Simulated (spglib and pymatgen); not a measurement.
Dy₂MgCu₂ in P4/mbm

Space group P4/mbm (No. 127); a = b = 7.597 Å, c = 3.666 Å, α = β = γ = 90.00°

| atom | site | symmetry | x | y | z |
|---|---|---|---|---|---|
| Dy | 4h | m.2m | 0.1701 | 0.3299 | 0.5000 |
| Mg | 2a | 4/m.. | 0.0000 | 0.0000 | 0.0000 |
| Cu | 4g | m.2m | 0.3772 | 0.1228 | 0.0000 |

**Question.** Generate every atomic position in the conventional cell.

**Answer.** 10 atoms, in fractional coordinates:

| atom | x | y | z |
|---|---|---|---|
| Dy | 0.1701 | 0.3299 | 0.5000 |
| Dy | 0.3299 | 0.8299 | 0.5000 |
| Dy | 0.6701 | 0.1701 | 0.5000 |
| Dy | 0.8299 | 0.6701 | 0.5000 |
| Mg | 0.0000 | 0.0000 | 0.0000 |
| Mg | 0.5000 | 0.5000 | 0.0000 |
| Cu | 0.1228 | 0.6228 | 0.0000 |
| Cu | 0.3772 | 0.1228 | 0.0000 |
| Cu | 0.6228 | 0.8772 | 0.0000 |
| Cu | 0.8772 | 0.3772 | 0.0000 |

The structure is the DFT-relaxed one (GGA, GGA+U or r2SCAN) of Materials Project entry mp-1205987. Analysis: spglib and pymatgen, 0.01 Å.
